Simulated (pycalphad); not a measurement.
All values are pycalphad results on the COST 507 light-alloy database (1999) (1 atm), not direct measurements. The database dates from 1999; later assessments differ in places, in temperatures and in the compounds included. Amounts are mole fractions of atoms.

Q: Give the equilibrium state of Al-70.87Ti (wt.%) at 1040 K.

A: ALM_D019, fraction 0.554, with 75.5 Ti wt.%; ALTI, fraction 0.446, with 64.7 Ti wt.%.

Q: Give the equilibrium state of Al-70.87Ti (wt.%) at 1720 K.

A: 
```
T = 1720.00 K, P = 101325 Pa, N = 1 mol of atoms
G = -121766 J/mol, H = 16472 J/mol, S = 80.37 J/(mol K)  (SER reference)
chemical potentials (J/mol): Al -126271, Ti -118481
phase             fraction      x(Al)      x(Ti)
HCP_A3              0.6452     0.4272     0.5728
BCC_A2              0.3548     0.4117     0.5883
```

Database names, with the compositions (at.%) that they take in these runs: ALTI: Ti 50-52 Al 48-50; ALM_D019: Ti 61-68 Al 32-39. BCC_A2 is bcc; HCP_A3 is hcp.
